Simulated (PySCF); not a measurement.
Gas-phase reaction: GeCl2 + 2 HCl → GeCl4 + H2

Energies from PySCF (xtb for GFN2), thermal terms from the rigid-rotor harmonic-oscillator model, ideal gas at 1 bar. † marks an energy on the PBE0/def2-TZVP geometry and frequencies; other levels use their own. 6-31G* has spherical d functions here. All species are closed-shell singlets. B3LYP is the form with VWN-RPA correlation. Ge: all electrons, no relativistic terms. The harmonic model lacks anharmonicity and excited electronic states, which grow with temperature; levels with a mode under 35 cm⁻¹ are left out.

ΔH° and ΔS° at 298 K: B3LYP/6-31G* -132 kJ, -189 J/K; B3LYP/def2-TZVP† -119 kJ, -190 J/K; GFN2-xTB -83 kJ, -176 J/K; HF/def2-TZVP† -152 kJ, -190 J/K; M06-2X/def2-TZVP† -188 kJ, -190 J/K; LDA/def2-TZVP† -167 kJ, -190 J/K.

**Question.** With the heat capacities included, give log10 K (1 bar) at 500, 1000, 1200, 1600, 2000 K from B3LYP/6-31G*, B3LYP/def2-TZVP†, GFN2-xTB, HF/def2-TZVP†, M06-2X/def2-TZVP†, LDA/def2-TZVP†.

**Answer.** 
```json
[
 {"T (K)": "500", "B3LYP/6-31G*": "4.0", "B3LYP/def2-TZVP†": "2.7", "GFN2-xTB": "-0.5", "HF/def2-TZVP†": "6.0", "M06-2X/def2-TZVP†": "9.9", "LDA/def2-TZVP†": "7.6"},
 {"T (K)": "1000", "B3LYP/6-31G*": "-2.5", "B3LYP/def2-TZVP†": "-3.2", "GFN2-xTB": "-4.4", "HF/def2-TZVP†": "-1.5", "M06-2X/def2-TZVP†": "0.4", "LDA/def2-TZVP†": "-0.7"},
 {"T (K)": "1200", "B3LYP/6-31G*": "-3.6", "B3LYP/def2-TZVP†": "-4.2", "GFN2-xTB": "-5.0", "HF/def2-TZVP†": "-2.8", "M06-2X/def2-TZVP†": "-1.1", "LDA/def2-TZVP†": "-2.1"},
 {"T (K)": "1600", "B3LYP/6-31G*": "-4.8", "B3LYP/def2-TZVP†": "-5.3", "GFN2-xTB": "-5.7", "HF/def2-TZVP†": "-4.2", "M06-2X/def2-TZVP†": "-3.0", "LDA/def2-TZVP†": "-3.7"},
 {"T (K)": "2000", "B3LYP/6-31G*": "-5.5", "B3LYP/def2-TZVP†": "-5.9", "GFN2-xTB": "-6.1", "HF/def2-TZVP†": "-5.0", "M06-2X/def2-TZVP†": "-4.1", "LDA/def2-TZVP†": "-4.6"}
]
```
